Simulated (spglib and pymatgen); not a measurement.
Simulated powder pattern, Cu Kα1, λ = 1.54056 Å (kinematic, ideal powder, no thermal factors, no anomalous dispersion; the 14 strongest lines at most, above 1 %, up to 2θ = 90°):

```
2θ (°)  I/Imax (%)
------  ----------
13.01           72
15.15           28
16.50           44
20.02           43
22.61           56
24.84           45
25.12          100
25.62           58
27.00           59
28.06           73
30.82           54
30.85           61
37.98           32
40.69           33
```

### Question
To which candidate does the pattern belong?
A. NaNi2H3(SeO5)2, Cm (No. 8), a = 8.9816 Å, b = 6.3863 Å, c = 7.6137 Å, α = γ = 90.00°, β = 115.01°
B. Na2CdH4(SeO5)2, P2₁/c (No. 14), a = 6.0967 Å, b = 13.5935 Å, c = 5.9241 Å, α = γ = 90.00°, β = 106.54°
C. Na2CdH4(SO5)2, P2₁/c (No. 14), a = 5.9715 Å, b = 13.2066 Å, c = 5.6489 Å, α = γ = 90.00°, β = 106.00°
D. Na2MnH4(SeO5)2, P2₁/c (No. 14), a = 6.0271 Å, b = 13.7045 Å, c = 5.7907 Å, α = γ = 90.00°, β = 105.83°

### Answer
B, Na2CdH4(SeO5)2, P2₁/c (No. 14), a = 6.0967 Å, b = 13.5935 Å, c = 5.9241 Å, α = γ = 90.00°, β = 106.54°

Other candidates: Na2MnH4(SeO5)2, DFT-relaxed, Materials Project mp-1201159; Na2CdH4(SO5)2, DFT-relaxed, Materials Project mp-698056; NaNi2H3(SeO5)2, DFT-relaxed, Materials Project mp-1221027.

Structure: Materials Project mp-697888, relaxed with DFT. Analysis: spglib and pymatgen, 0.01 Å.
